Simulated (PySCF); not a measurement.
trifluoroiodomethane cation (CF₃I), SMILES FC(F)(F)I (connectivity only; charge and spin as stated), charge +1, multiplicity 2.

The structure is a stationary point at PBE0-D3(BJ)/def2-SVP. A frequency run showed that this geometry is not a minimum. The multiplicity is an assumed one; other spin states were not compared. The def2 effective core potentials stand for the cores of I; spin–orbit coupling is left out.

Two levels are set side by side: PBE/def2-TZVP (PySCF) and CAM-B3LYP/def2-TZVP (PySCF). Same geometry, gas phase. Differences are taken from unrounded values.

| quantity | CAM-B3LYP | PBE | PBE minus CAM-B3LYP |
|---|---|---|---|
| α-spin orbital gap (eV) | 8.57 | 4.02 | -4.55 |
| β-spin orbital gap (eV) | 4.88 | 0.15 | -4.74 |
| mean polarisability (bohr³) | 42.0 | 43.1 | 1.1 |

Rough cost on one machine, each run with all the roots and properties that it gave: CAM-B3LYP against PBE within a factor of 2.
